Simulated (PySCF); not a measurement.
Dipole moment (D) of eight silicon and germanium compounds: PBE beside PBE0, computed with PySCF for isolated molecules in the bases named; differences from unrounded values. The eight are the first of their class met in an unordered collection, after screening for sound electronic states; none was chosen by its value, except that the dipole had to exceed 0.05 D. Each molecule has one DFT geometry for both levels.

| molecule | basis | PBE0 | PBE | difference |
|---|---|---|---|---|
| C5H10Si, SMILES C=C[SiH2]/C=C/C | def2-TZVP | 1.10 | 1.14 | 0.03 |
| C3H9FSi, SMILES CC[Si@H](C)F | def2-TZVP | 1.97 | … | … |
| C2H3ClO2Si, SMILES Cl[SiH]1OC=CO1 | def2-TZVP | 1.09 | 0.99 | -0.10 |
| SiCl₂Br₂, SMILES Cl[Si](Cl)(Br)Br | def2-TZVP | 0.19 | 0.19 | -0.01 |
| CH₈GeOSi, SMILES [GeH2]([SiH3])[CH2]O | def2-TZVP | 1.16 | … | … |
| GeH₇NOSi, SMILES N[SiH2][O][GeH3] | def2-TZVP | 0.94 | 0.97 | 0.02 |
| C3H9NSi, SMILES NC/C=C/[SiH3] | def2-TZVP | 0.53 | 0.55 | 0.02 |
| C2H8O2Si2, SMILES C1O[Si@H](C[SiH2]1)O | def2-TZVP | 2.08 | … | … |

Task: Complete the blanks. (An estimate is asked for; the answer gives what the named calculation found.)

Result: 
- C2H8O2Si2, SMILES C1O[Si@H](C[SiH2]1)O, PBE: 1.88
- C2H8O2Si2, SMILES C1O[Si@H](C[SiH2]1)O, difference: -0.20
- CH₈GeOSi, SMILES [GeH2]([SiH3])[CH2]O, PBE: 1.08
- CH₈GeOSi, SMILES [GeH2]([SiH3])[CH2]O, difference: -0.09
- C3H9FSi, SMILES CC[Si@H](C)F, PBE: 1.89
- C3H9FSi, SMILES CC[Si@H](C)F, difference: -0.08

PBE lies below PBE0 in 5 and above it in 3 of the eight; the mean signed difference is -0.05 and the largest -0.20 D.
